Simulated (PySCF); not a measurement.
Gas-phase reaction: 2 SnO + H2 + 5 F2 → 2 SnHF3 + 2 F2O

Computed with PySCF (xtb for GFN2) and rigid-rotor harmonic-oscillator thermochemistry at 1 bar. † marks an energy on the PBE0/def2-TZVP geometry and frequencies; other levels use their own. MP2 and CCSD(T) freeze the core. All species are closed-shell singlets. Sn: scalar-relativistic def2 core potential, no spin-orbit coupling. SnHF3: computed as isolated molecules; such fragments, hydroxides, amides, oligomers or adducts are transient or little studied in the gas. MP2 isn't extrapolated to the basis-set limit. CCSD(T) isn't extrapolated to the basis-set limit. Warning, large T1 diagnostic: SnO (CCSD(T)/def2-SVP†).

GFN2-xTB gives ΔH°(298 K) = -1018 kJ.

What do MP2/def2-TZVPP†, CCSD(T)/def2-SVP†, ωB97M-V/def2-TZVP† give?

MP2/def2-TZVPP†: -1554 kJ; CCSD(T)/def2-SVP†: -1491 kJ; ωB97M-V/def2-TZVP†: -1640 kJ. For scale, ΔH°(298 K) is -1018 kJ at this level, -1640 kJ at ωB97M-V/def2-TZVP†, and runs from -1804 to -1018 kJ over the 18 levels computed († marks an energy on the PBE0/def2-TZVP geometry).
